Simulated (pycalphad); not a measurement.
All values are pycalphad results on the COST 507 light-alloy database (1999) (1 atm), not direct measurements. The database dates from 1999; later assessments differ in places, in temperatures and in the compounds included. Phase fractions are per mole of atoms. Kinetics are ignored, which matters at the lower temperatures.

Give the equilibrium state of Al-55.82Ti (wt.%) at 800 K.


```
T = 800.00 K, P = 101325 Pa, N = 1 mol of atoms
G = -63951 J/mol, H = -26272 J/mol, S = 47.10 J/(mol K)  (SER reference)
chemical potentials (J/mol): Al -59629, Ti -70017
phase             fraction      x(Al)      x(Ti)
ALTI                0.9259     0.5774     0.4226
AL2TI               0.0741     0.6667     0.3333
```

Database names, with the compositions (at.%) that they take in these runs: ALTI: Al 57 Ti 42; AL2TI: Al 67 Ti 33.
